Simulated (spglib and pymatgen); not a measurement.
```
Y5Sb3
1.0
    8.98285     0.00000     0.00000
   -4.49142     7.77938     0.00000
    0.00000     0.00000     6.33571
Y Sb
10 6
Direct
  0.33333   0.66667   0.00000
  0.33333   0.66667   0.50000
  0.66667   0.33333   0.00000
  0.66667   0.33333   0.50000
  0.00000   0.75204   0.75000
  0.75204   0.00000   0.75000
  0.24796   0.24796   0.75000
  0.24796   0.00000   0.25000
  0.00000   0.24796   0.25000
  0.75204   0.75204   0.25000
  0.00000   0.38737   0.75000
  0.38737   0.00000   0.75000
  0.61263   0.61263   0.75000
  0.61263   0.00000   0.25000
  0.00000   0.61263   0.25000
  0.38737   0.38737   0.25000
```

Give the reciprocal lattice vectors (with 2π) and the volume of the Brillouin zone.

rows in 1/Å:
```
0.6995  0.4038  0.0000
0.0000  0.8077  0.0000
0.0000  0.0000  0.9917
```

Zone volume 0.5603 Å⁻³.

How many irreducible k-points remain of a Γ-centred 6×6×7 mesh, with time reversal?

28 of 252.

Structure: Materials Project mp-1189138, relaxed with DFT. Worked out with spglib and pymatgen to 0.01 Å.
